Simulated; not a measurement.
## KSrScWO6: complex band structure

A new crystal, KSrScWO6: structure, gap and complex bands. It is built by putting Sc for Y in the KSrYWO6 structure of space group F-43m, with the volume rescaled by atomic radii. The parent structure comes from the Materials Project.

Main program and level: unnamed code; LDA DFT, plane waves, PAW files, in the first sound run; inputs show where later runs differ.

The structure was built from a prototype and need not be the compound's stable phase.

### 1. The structure

The structure is cubic, space group F-43m (No. 216). Conventional cell: a = 8.286 Å, b = 8.286 Å, c = 8.286 Å, α = 90.00°, β = 90.00°, γ = 90.00°. Nearest to K lie 12 O at 2.93 Å. Nearest to Sr lie 12 O at 2.93 Å. Nearest to Sc lie 6 O at 2.21 Å. Nearest to W lie 6 O at 1.93 Å. Nearest to O lie 1 W at 1.93 Å and 1 Sc at 2.21 Å and 2 Sr at 2.93 Å and 2 K at 2.93 Å. It derives from KSrYWO6. Sc for Y in the KSrYWO6 structure of space group F-43m. Farther neighbours and most contacts between anions are not listed.

### 2. Relaxing the new crystal

The substituted atoms don't fit the parent's cell, so cell and atoms relax together. A small smearing keeps the run stable in case the gap closes on the way.

Input file input.yaml:

```yaml
crystal:
  lattice:
    - [0.0, 4.1430834295, 4.1430834295]
    - [4.1430834295, 0.0, 4.1430834295]
    - [4.1430834295, 4.1430834295, 0.0]
  atoms:
    - { symbol: K, position: [0.75, 0.75, 0.75] }
    - { symbol: Sr, position: [0.25, 0.25, 0.25] }
    - { symbol: Sc, position: [0.5, 0.5, 0.5] }
    - { symbol: W, position: [0.0, 0.0, 0.0] }
    - { symbol: O, position: [0.76724227, 0.23275773, 0.23275773] }
    - { symbol: O, position: [0.23275773, 0.76724227, 0.76724227] }
    - { symbol: O, position: [0.23275773, 0.76724227, 0.23275773] }
    - { symbol: O, position: [0.76724227, 0.23275773, 0.76724227] }
    - { symbol: O, position: [0.23275773, 0.23275773, 0.76724227] }
    - { symbol: O, position: [0.76724227, 0.76724227, 0.23275773] }
kpoints:
  mp_grid: { grid: [4, 4, 4] }
scf:
  occupations: { method: gaussian, width: 0.03 }
hamiltonian:
  xc: lda
output:
  forces: true
  stress: true
relax:
  f_tol: 0.02
  max_steps: 60
  cell: {}
```

Run with:

```console
$ dft run input.yaml --threads 2 --pin off --max-ram 4096MiB --backend cpu --events-out ev --progress --plain --runs-dir out
```

Numbers of over 12 decimals in the logs are rounded to 6 here.

Output:

```text
Engine: dft, aarch64-unknown-linux-gnu
Pseudopotentials: kind: paw
Pseudopotential: K, paw, valence charge 9, recommended cutoff 420 eV (normal), K.paw
Pseudopotential: Sr, paw, valence charge 10, recommended cutoff 420 eV (normal), Sr.paw
Pseudopotential: Sc, paw, valence charge 11, recommended cutoff 420 eV (normal), Sc.paw
Pseudopotential: W, paw, valence charge 14, recommended cutoff 420 eV (normal), W.paw
Pseudopotential: O, paw, valence charge 6, recommended cutoff 420 eV (normal), O.paw
Functional definition: SPW92
  exchange = slater_x
  correlation = pw_c
Crystal: 10 atoms, lattice volume = 142.233 Å³
Basis set: ecut = 420 eV, 2733 PW (Γ)
Bands: 50, of which v1, the nominal top of the filled ones, is band 40 counted from 1 (39 counted from 0)
Symmetry: 24 space group operations
Space group: F-43m (ITA 216), of the structure as read, at distance tolerance 5.2e-5 Å
k-points: 8 of 64 (time reversal used)
Non-local potential: K, projectors of the file, l = 0: 3, l = 1: 2, l = 2: 2
Non-local potential: Sr, projectors of the file, l = 0: 3, l = 1: 2, l = 2: 2
Non-local potential: Sc, projectors of the file, l = 0: 3, l = 1: 2, l = 2: 3, l = 3: 1
Non-local potential: W, projectors of the file, l = 0: 3, l = 1: 2, l = 2: 2, l = 3: 1
Non-local potential: O, projectors of the file, l = 0: 2, l = 1: 2, l = 2: 1
PAW form: soft (Blöchl's): semilocal exchange-correlation on the pseudo side does not see the compensation charge
PAW frozen core: K, regenerated for the run's functional, and the local potential with it (the file was generated under x = pbe(κ = 0.804, μ = 0.219515), c = pbe(β = 0.066725))
PAW frozen core: Sr, regenerated for the run's functional, and the local potential with it (the file was generated under x = pbe(κ = 0.804, μ = 0.219515), c = pbe(β = 0.066725))
PAW frozen core: Sc, regenerated for the run's functional, and the local potential with it (the file was generated under x = pbe(κ = 0.804, μ = 0.219515), c = pbe(β = 0.066725))
PAW frozen core: W, regenerated for the run's functional, and the local potential with it (the file was generated under x = pbe(κ = 0.804, μ = 0.219515), c = pbe(β = 0.066725))
PAW frozen core: O, regenerated for the run's functional, and the local potential with it (the file was generated under x = pbe(κ = 0.804, μ = 0.219515), c = pbe(β = 0.066725))
PAW one-centre angular grid: K, 110 points (default); XC on 64 Gauss nodes
PAW one-centre angular grid: Sr, 110 points (default); XC on 64 Gauss nodes
PAW one-centre angular grid: Sc, 590 points (default); XC on 64 Gauss nodes
PAW one-centre angular grid: W, 590 points (default); XC on 64 Gauss nodes
PAW one-centre angular grid: O, 110 points (default); XC on 64 Gauss nodes
Initial density: superposition of atomic densities (neutral atoms: chi_scale 0, normalization atom), corrected by the library's trained network
Initial wavefunctions: pseudopotential atomic-orbital guess
Functional: x = slater, c = lda
SCF iter   1: F=—  HF=-20503.458750 eV  |F-HF|=—  |Δ(HF+E_count)|=         —  Δρ=1.81e-2  dr2=4.48e-1  ethr=1.77e-3  ⟨swp⟩=8.5  Hψ=1844  notcnv=0  defer=1
preconditioner: auto → Resta (q_TF=auto, 2.479 Å⁻¹)  ε∞=5.1  [insulator: Δε(μ)=1.923 eV  Ē_g=11.907 eV  σ=0.030 eV  W_gap=1.00  n_scr=26 (ndim 8)  ℏωp=24.1 eV  f_vac=0.016  D(μ)=0.00/eV (n_scr^D=0)  ε∞_Penn≈5.1]
SCF iter   2: F=—  HF=-20503.370825 eV  |F-HF|=—  |Δ(HF+E_count)|=   8.79e-2  Δρ=7.32e-3  dr2=5.59e-2  ethr=5.60e-4  ⟨swp⟩=2.4  Hψ=718  notcnv=0  defer=24
SCF iter   3: F=—  HF=-20503.358820 eV  |F-HF|=—  |Δ(HF+E_count)|=   1.20e-2  Δρ=2.53e-3  dr2=7.12e-3  ethr=6.99e-5  ⟨swp⟩=2.1  Hψ=601  notcnv=0  defer=24
SCF iter   4: F=—  HF=-20503.356706 eV  |F-HF|=—  |Δ(HF+E_count)|=   2.11e-3  Δρ=4.09e-4  dr2=2.52e-4  ethr=8.90e-6  ⟨swp⟩=2.0  Hψ=696  notcnv=0  defer=24
SCF iter   5: F=—  HF=-20503.356687 eV  |F-HF|=—  |Δ(HF+E_count)|=   1.98e-5  Δρ=1.02e-4  dr2=2.10e-5  ethr=3.15e-7  ⟨swp⟩=2.1  Hψ=526  notcnv=0  defer=24
SCF iter   6: F=—  HF=-20503.356673 eV  |F-HF|=—  |Δ(HF+E_count)|=   1.37e-5  Δρ=3.36e-5  dr2=2.44e-6  ethr=2.63e-8  ⟨swp⟩=2.0  Hψ=651  notcnv=0  defer=24
SCF iter   7: F=—  HF=-20503.356673 eV  |F-HF|=—  |Δ(HF+E_count)|=   1.35e-7  Δρ=9.38e-6  dr2=1.85e-7  ethr=3.05e-9  ⟨swp⟩=2.2  Hψ=585  notcnv=0  defer=24
SCF iter   8: F=-20503.356673 eV  HF=-20503.356673 eV  |F-HF|=4.42e-9  |Δ(HF+E_count)|=   4.03e-8  Δρ=2.40e-6  dr2=1.19e-8  ethr=1.25e-10  ⟨swp⟩=4.8  Hψ=1374  notcnv=0
SCF 1 converged in 8 iterations: F = -20503.356673 eV  dr2 = 1.19e-8
  greatest PAW one-centre occupation: 1.000 electrons in one spin orbital (limit 2), on the W atom at site 3 (counted from 0), in its partial waves of l = 0
relax step   1: F+E_penalty+E_count = -20503.35667272 eV  Δ(F+E_penalty+E_count) = +0.000e0 eV  max|allowed force component| = 9.318e-1 eV/Å  Δτ_max = 0.0000 Å  P = -15.177 GPa  Ω = 142.233 Å³  (8 SCF iters, dr2 threshold 1.00e-7 eV, accepted)
Crystal: 10 atoms, lattice volume = 122.432 Å³
Basis set: ecut = 420 eV, 2421 PW (Γ)
Initial density: handed on by an earlier stage of this run
Initial wavefunctions: those handed on with the density
iter 1 solved again at ethr=1.25e-3 eV; its pass at ethr=3.10e-3 eV (dr2=9.98e-1 eV) is discarded
SCF iter   1: F=—  HF=-20504.821513 eV  |F-HF|=—  |Δ(HF+E_count)|=         —  Δρ=2.01e-2  dr2=9.94e-1  ethr=1.25e-3  ⟨swp⟩=1.4  Hψ=2134  notcnv=0
preconditioner: auto → Resta (q_TF=auto, 2.542 Å⁻¹)  ε∞=4.3  [insulator: Δε(μ)=2.405 eV  Ē_g=15.202 eV  σ=0.030 eV  W_gap=1.00  n_scr=26 (ndim 8)  ℏωp=27.7 eV  f_vac=0.000  D(μ)=0.00/eV (n_scr^D=0)  ε∞_Penn≈4.3]
SCF iter   2: F=—  HF=-20504.606197 eV  |F-HF|=—  |Δ(HF+E_count)|=   2.15e-1  Δρ=7.50e-3  dr2=6.83e-2  ethr=1.24e-3  ⟨swp⟩=3.6  Hψ=726  notcnv=0  defer=3
SCF iter   3: F=—  HF=-20504.589891 eV  |F-HF|=—  |Δ(HF+E_count)|=   1.63e-2  Δρ=3.59e-3  dr2=1.85e-2  ethr=8.54e-5  ⟨swp⟩=2.2  Hψ=522  notcnv=0  defer=29
SCF iter   4: F=—  HF=-20504.583533 eV  |F-HF|=—  |Δ(HF+E_count)|=   6.36e-3  Δρ=6.91e-4  dr2=6.87e-4  ethr=2.31e-5  ⟨swp⟩=2.2  Hψ=733  notcnv=0  defer=29
SCF iter   5: F=—  HF=-20504.583381 eV  |F-HF|=—  |Δ(HF+E_count)|=   1.52e-4  Δρ=1.77e-4  dr2=5.69e-5  ethr=8.59e-7  ⟨swp⟩=2.0  Hψ=513  notcnv=0  defer=29
SCF iter   6: F=—  HF=-20504.583363 eV  |F-HF|=—  |Δ(HF+E_count)|=   1.82e-5  Δρ=3.85e-5  dr2=3.05e-6  ethr=7.11e-8  ⟨swp⟩=2.0  Hψ=505  notcnv=0  defer=29
SCF iter   7: F=-20504.583362 eV  HF=-20504.583362 eV  |F-HF|=7.98e-8  |Δ(HF+E_count)|=   1.25e-6  Δρ=9.56e-6  dr2=1.21e-7  ethr=1.25e-9  ⟨swp⟩=5.0  Hψ=1441  notcnv=0
SCF 2 converged in 7 iterations: F = -20504.583362 eV  dr2 = 1.21e-7
[...]
SCF iter   2: F=—  HF=-20504.590398 eV  |F-HF|=—  |Δ(HF+E_count)|=   4.60e-3  Δρ=1.41e-3  dr2=6.02e-3  ethr=3.06e-5  ⟨swp⟩=3.2  Hψ=620  notcnv=0
SCF iter   3: F=—  HF=-20504.588929 eV  |F-HF|=—  |Δ(HF+E_count)|=   1.47e-3  Δρ=2.99e-4  dr2=1.61e-4  ethr=7.52e-6  ⟨swp⟩=3.0  Hψ=619  notcnv=0
SCF iter   4: F=—  HF=-20504.588881 eV  |F-HF|=—  |Δ(HF+E_count)|=   4.82e-5  Δρ=8.09e-5  dr2=1.06e-5  ethr=2.01e-7  ⟨swp⟩=2.0  Hψ=537  notcnv=0
iter 5 did not close the SCF: its close was put off for the readings that it lacked (scf_convergence_deferred on its scf_iter line)
SCF iter   5: F=-20504.588878 eV  HF=-20504.588878 eV  |F-HF|=3.43e-7  |Δ(HF+E_count)|=   2.68e-6  Δρ=1.26e-5  dr2=5.41e-7  ethr=1.33e-8  ⟨swp⟩=2.1  Hψ=524  notcnv=0
SCF iter   6: F=-20504.588878 eV  HF=-20504.588878 eV  |F-HF|=1.42e-8  |Δ(HF+E_count)|=   2.13e-7  Δρ=3.63e-6  dr2=2.41e-8  ethr=6.76e-10  ⟨swp⟩=2.9  Hψ=1425  notcnv=0
SCF 3 converged in 6 iterations: F = -20504.588878 eV  dr2 = 2.41e-8
relax step   3: F+E_penalty+E_count = -20504.58887800 eV  Δ(F+E_penalty+E_count) = -5.516e-3 eV  max|allowed force component| = 5.936e-2 eV/Å  Δτ_max = 0.0083 Å  P = -0.745 GPa  Ω = 125.133 Å³  energy of the carried Pulay correction = +7.641e-2 eV  (6 SCF iters, dr2 threshold 1.00e-6 eV, accepted)
[...]
relax step   4: F+E_penalty+E_count = -20504.59355117 eV  Δ(F+E_penalty+E_count) = -4.673e-3 eV  max|allowed force component| = 3.247e-3 eV/Å  Δτ_max = 0.0024 Å  P = -0.021 GPa  Ω = 124.542 Å³  energy of the carried Pulay correction = +7.923e-2 eV  (6 SCF iters, dr2 threshold 1.00e-6 eV, accepted)
[...]
relax step   5: F+E_penalty+E_count = -20504.55187035 eV  Δ(F+E_penalty+E_count) = +4.168e-2 eV  max|allowed force component| = 4.479e-3 eV/Å  Δτ_max = 0.0000 Å  P = -0.640 GPa  Ω = 124.542 Å³  stress off target by 6.40e-1 GPa  SCF on the basis re-selected at this cell (its energy is not comparable with the rows above)  (6 SCF iters)
[...]
relax step   6: F+E_penalty+E_count = -20504.55494032 eV  Δ(F+E_penalty+E_count) = -3.070e-3 eV  max|allowed force component| = 3.209e-3 eV/Å  Δτ_max = 0.0011 Å  P = +0.010 GPa  Ω = 124.084 Å³  energy of the carried Pulay correction = +2.163e-3 eV  (6 SCF iters, dr2 threshold 1.00e-6 eV, accepted)
iter 1 solved again at ethr=2.95e-7 eV; its pass at ethr=3.10e-3 eV (dr2=2.36e-4 eV) is discarded
SCF iter   1: F=—  HF=-20504.552614 eV  |F-HF|=—  |Δ(HF+E_count)|=         —  Δρ=3.92e-5  dr2=3.05e-7  ethr=2.95e-7  ⟨swp⟩=4.1  Hψ=2931  notcnv=0
preconditioner: auto → Resta (q_TF=auto, 2.536 Å⁻¹)  ε∞=4.3  [insulator: Δε(μ)=2.293 eV  Ē_g=15.173 eV  σ=0.030 eV  W_gap=1.00  n_scr=26 (ndim 8)  ℏωp=27.5 eV  f_vac=0.004  D(μ)=0.00/eV (n_scr^D=0)  ε∞_Penn≈4.3]
SCF iter   2: F=—  HF=-20504.552629 eV  |F-HF|=—  |Δ(HF+E_count)|=   1.55e-5  Δρ=1.80e-5  dr2=5.47e-8  ethr=3.82e-10  ⟨swp⟩=3.2  Hψ=872  notcnv=0
SCF iter   3: F=—  HF=-20504.552630 eV  |F-HF|=—  |Δ(HF+E_count)|=   1.21e-8  Δρ=4.82e-6  dr2=3.95e-9  ethr=6.84e-11  ⟨swp⟩=1.0  Hψ=400  notcnv=0
iter 4 did not close the SCF: its close was put off for the readings that it lacked (scf_convergence_deferred on its scf_iter line)
SCF iter   4: F=-20504.552630 eV  HF=-20504.552630 eV  |F-HF|=3.27e-11  |Δ(HF+E_count)|=  9.42e-10  Δρ=1.61e-7  dr2=4.88e-11  ethr=4.94e-12  ⟨swp⟩=1.9  Hψ=516  notcnv=0
iter 5 did not close the SCF: its close was put off for the readings that it lacked (scf_convergence_deferred on its scf_iter line)
SCF iter   5: F=-20504.552630 eV  HF=-20504.552630 eV  |F-HF|=7.28e-12  |Δ(HF+E_count)|=  2.18e-11  Δρ=6.61e-8  dr2=6.62e-12  ethr=1.00e-12  ⟨swp⟩=1.0  Hψ=400  notcnv=0
iter 6 did not close the SCF: its close was put off for the readings that it lacked (scf_convergence_deferred on its scf_iter line)
SCF iter   6: F=-20504.552630 eV  HF=-20504.552630 eV  |F-HF|=0.00e0  |Δ(HF+E_count)|=    0.00e0  Δρ=2.44e-8  dr2=5.88e-13  ethr=1.00e-12  ⟨swp⟩=1.0  Hψ=400  notcnv=0
iter 7 did not close the SCF: its close was put off for the readings that it lacked (scf_convergence_deferred on its scf_iter line)
SCF iter   7: F=-20504.552630 eV  HF=-20504.552630 eV  |F-HF|=3.64e-12  |Δ(HF+E_count)|=  7.28e-12  Δρ=7.38e-9  dr2=7.32e-14  ethr=1.00e-12  ⟨swp⟩=1.0  Hψ=400  notcnv=0
SCF iter   8: F=-20504.552630 eV  HF=-20504.552630 eV  |F-HF|=7.28e-12  |Δ(HF+E_count)|=    0.00e0  Δρ=1.82e-9  dr2=5.25e-15  ethr=1.00e-12  ⟨swp⟩=2.1  Hψ=1000  notcnv=0
SCF 7 converged in 8 iterations: F = -20504.552630 eV  dr2 = 5.25e-15
relax step   7: F+E_penalty+E_count = -20504.55262951 eV  Δ(F+E_penalty+E_count) = +2.311e-3 eV  max|allowed force component| = 3.047e-3 eV/Å  Δτ_max = 0.0000 Å  P = -0.010 GPa  Ω = 124.084 Å³  stress off target by 9.73e-3 GPa  SCF on the basis re-selected at this cell (its energy is not comparable with the rows above)  (8 SCF iters)
basis re-selected at this cell: Δ(F+E_penalty+E_count) = +2.311e-3 eV, ΔP = -0.019 GPa vs the last step (what re-selecting the basis moved, of the pressure what is left beyond the Pulay correction that the steps carried, after the strain that the cell walked since its last selection, with what the two solves' SCF thresholds leave and, on support functions, any second-order correction that the steps lacked; it is no m [...]
SCF converged after 8 iterations
Free energy (F): -20504.552630 eV
Harris-Foulkes:  -20504.552630 eV  (|F-HF|=7.28e-12)
Internal energy: -20504.552630 eV  (E = F + TS)
E sigma→0 (E₀):  -20504.552630 eV
Fermi energy:    10.122654 eV
--- Per-component energies (eV) ---
  E_band       = -467.296876
  E_kinetic    = 2265.003472
  E_local      = -4771.812814  (includes V_loc(G=0)·N_el)
  E_nonlocal   = 605.301181
  E_hartree    = 1615.844910
  E_xc         = -1113.070054
  E_vxc        = -1259.136635  (∫ρ·V_xc dr)
  E_paw        = -13439.944112  (= ΣΔE_a)
  E_vpaw       = -538.356996  (= ΣTr[D̂ρ^β])
  E_aug_tail   = 0.015095  (compensation charges beyond the density's cutoff)
  E_ewald      = -5667.611547
  E_core_change = 1.721240  (= ΣΔE_core)
  E_smearing   = -0.000000  (= −TS)
  E_closure    = -0.000000  (closes the sum)
  Σ components = -20504.552630   (vs F -20504.552630, Δ=0.00e0)
--- Forces (eV/Å), atoms counted from 1 ---
  atom   1  K      0.00000000    -0.00000000    -0.00000000
  atom   2  Sr    -0.00000000     0.00000000     0.00000000
  atom   3  Sc    -0.00000000    -0.00000000    -0.00000000
  atom   4  W     -0.00000000    -0.00000000    -0.00000000
  atom   5  O     -0.00304689     0.00000000     0.00000000
  atom   6  O      0.00304689    -0.00000000     0.00000000
  atom   7  O      0.00000000    -0.00304689    -0.00000000
  atom   8  O     -0.00000000     0.00304689    -0.00000000
  atom   9  O      0.00000000     0.00000000    -0.00304689
  atom  10  O     -0.00000000    -0.00000000     0.00304689
  max |Σ_I F_I| component: 3.18e-18 eV/Å
--- Stress (GPa, compression-positive) ---
       -0.009734      -0.000000      -0.000000
       -0.000000      -0.009734       0.000000
       -0.000000       0.000000      -0.009734
  P = ⅓ Tr σ = -0.0097 GPa (-0.097 kbar)
--- Relaxed structure (5 steps of the walk, 5 accepted, 2 SCFs on fresh bases) ---
  F+E_penalty+E_count = -20504.55262951 eV   max|allowed force component| = 3.047e-3 eV/Å   (the final SCF, on the basis selected at the relaxed cell)
  cell:  # Å, volume = 124.0838 Å³
    - [0, 3.958782, 3.958782]
    - [3.958782, 0, 3.958782]
    - [3.958782, 3.958782, 0]
  atoms:
    - { symbol: K, position: [0.750000, 0.750000, 0.750000] }
    - { symbol: Sr, position: [0.25, 0.25, 0.25] }
    - { symbol: Sc, position: [0.5, 0.5, 0.5] }
    - { symbol: W, position: [-1.282279426803639e-19, 1.648644977318976e-19, 1.7009829131068788e-19] }
    - { symbol: O, position: [0.759421, 0.240579, 0.240579] }
    - { symbol: O, position: [0.240579, 0.759421, 0.759421] }
    - { symbol: O, position: [0.240579, 0.759421, 0.240579] }
    - { symbol: O, position: [0.759421, 0.240579, 0.759421] }
    - { symbol: O, position: [0.240579, 0.240579, 0.759421] }
    - { symbol: O, position: [0.759421, 0.759421, 0.240579] }
```

Elapsed: 14 s, on 2 threads of Arm Neoverse V2, shared host; peak memory 0.41 GiB.

The steps of the relaxation:

```csv
step,energy less that of the first step (eV),largest force component (eV/Å),pressure (GPa),volume (Å³)
1,0.0000,0.9318,-15.18,142.23
2,-1.2267,0.0837,2.96,122.43
3,-1.2322,0.0594,-0.75,125.13
4,-1.2369,0.0032,-0.02,124.54
5*,-1.1952,0.0045,-0.64,124.54
6,-1.1983,0.0032,0.01,124.08
7*,-1.1960,0.0030,-0.01,124.08
```

Relaxation steps marked * repeat the geometry before them on a plane-wave basis chosen anew for their cell, so energy and pressure can jump there.

Forces are held to the 24 operations that the run works with; a distortion that breaks them can't arise in this run.

```csv
"conventional cell, symmetrised",before,after,change
a (Å),8.286,7.918,-4.4 %
b (Å),8.286,7.918,-4.4 %
c (Å),8.286,7.918,-4.4 %
volume (Å³/atom),14.22,12.41,-12.8 %
```

The atoms that moved most (Å, as changes of fractional coordinates times the final cell):

```csv
atom,dx,dy,dz,length
O9,0.000,0.000,0.062,0.062
O7,0.000,0.062,0.000,0.062
O5,0.062,0.000,0.000,0.062
O8,0.000,-0.062,0.000,0.062
O10,0.000,0.000,-0.062,0.062
O6,-0.062,0.000,0.000,0.062
```

This step gave:

```yaml
free_energy: -20504.5526 eV
fermi_energy: 10.12 eV
pressure: -0.009734 GPa
```

The largest force component on a free atom ends at 0.0030 eV/Å.

### 3. Band edges

The energy window and the wavevectors of the next steps follow from the band edges, so these are searched first, off the mesh as well.

Input file input.yaml:

```yaml
crystal:
  lattice:
    - [0.0, 3.9587824934, 3.9587824934]
    - [3.9587824934, 0.0, 3.9587824934]
    - [3.9587824934, 3.9587824934, 0.0]
  atoms:
    - { symbol: K, position: [0.75, 0.75, 0.75] }
    - { symbol: Sr, position: [0.25, 0.25, 0.25] }
    - { symbol: Sc, position: [0.5, 0.5, 0.5] }
    - { symbol: W, position: [0.0, 0.0, 0.0] }
    - { symbol: O, position: [0.7594206106, 0.2405793894, 0.2405793894] }
    - { symbol: O, position: [0.2405793894, 0.7594206106, 0.7594206106] }
    - { symbol: O, position: [0.2405793894, 0.7594206106, 0.2405793894] }
    - { symbol: O, position: [0.7594206106, 0.2405793894, 0.7594206106] }
    - { symbol: O, position: [0.2405793894, 0.2405793894, 0.7594206106] }
    - { symbol: O, position: [0.7594206106, 0.7594206106, 0.2405793894] }
kpoints:
  mp_grid: { grid: [6, 6, 6] }
  band_path: { path: [VBM, CBM], npoints: 30 }
scf:
  occupations: { method: fixed }
hamiltonian:
  xc: lda
output:
  eigenvalues: true
  write_potential: true
  write_density: true
  volumetric_format: npy
```

Output:

```text
[...]
Crystal: 10 atoms, lattice volume = 124.084 Å³
Basis set: ecut = 420 eV, 2421 PW (Γ)
Bands: 50, of which v1, the nominal top of the filled ones, is band 40 counted from 1 (39 counted from 0)
Symmetry: 24 space group operations
[...]
k-points: 16 of 216 (time reversal used)
[...]
SCF iter   1: F=—  HF=-20504.650591 eV  |F-HF|=—  |Δ(HF+E_count)|=         —  Δρ=1.87e-2  dr2=3.98e-1  ethr=1.77e-3  ⟨swp⟩=4.9  Hψ=3015  notcnv=0  defer=112
[...]
SCF iter   8: F=-20504.556076 eV  HF=-20504.556076 eV  |F-HF|=2.03e-9  |Δ(HF+E_count)|=   2.64e-8  Δρ=1.74e-6  dr2=5.08e-9  ethr=1.25e-10  ⟨swp⟩=13.1  Hψ=3200  notcnv=0
SCF 1 converged in 8 iterations: F = -20504.556076 eV  dr2 = 5.08e-9
[...]
NSCF: frozen V_eff on 16 k-points
[...]
SCF converged after 8 iterations
Free energy (F): -20504.556076 eV
[...]
Internal energy: -20504.556076 eV  (E = F + TS)
E sigma→0 (E₀):  -20504.556076 eV
Fermi energy:    8.975021 eV
[...]
--- Band table (eV; the first three rows and the last of 16) ---
  k-point 0: bands = [... 36 lower, 8.4504, 8.9750, 8.9750, 8.9750, 11.2700, 11.2700, 11.2700, 14.9668, ... 6 higher]
  k-point 1: bands = [... 36 lower, 8.2523, 8.8148, 8.8148, 8.8969, 11.5351, 11.6130, 11.6130, 14.9975, ... 6 higher]
  k-point 2: bands = [... 36 lower, 8.0085, 8.4701, 8.4701, 8.7013, 12.0900, 12.2378, 12.2378, 14.6037, ... 6 higher]
  k-point 15: bands = [... 36 lower, 7.7341, 7.8859, 8.0395, 8.7099, 11.8825, 12.8046, 13.1576, 14.6688, ... 6 higher]
```

The job ended after 16 s (2 threads; peak memory 0.43 GiB; 32 s of CPU time).

Numbers from this step:

- free energy: -20504.5561 eV
- Fermi energy: 8.975 eV
- gap on the k-mesh: 2.295 eV
- gap on path: 2.295 eV, by band count; negative where bands overlap
- direct gap on path: 2.295 eV
- edge places on path: 0, 0 1/A along the path

Levels at VBM (eV): -5.00, -4.95, -4.95, -4.30, -4.30, -4.30, -2.51, -2.51, -2.51, -1.19, -1.19, -1.19, -0.52, -0.52, -0.52, 0.00, 0.00, 0.00, 2.29, 2.29, 2.29, 5.99, 6.06, 6.06, 6.29, 6.29, 6.29, 6.57.

The searched edges give 2.30 eV, as on the mesh.

(Continued in part 2 of 3.)

[Logs are printed without paths, hosts, clocks, repeated set-up lines and the standing remarks that a program may print on its own settings, such as how far it seeks lower states.]

[Hosts, paths, dates, database ids (printed as entryN), source tags and the programs' standing remarks are cut or masked in the printed files.]

[New means built here by substitution; the compound itself may be known and measured.]
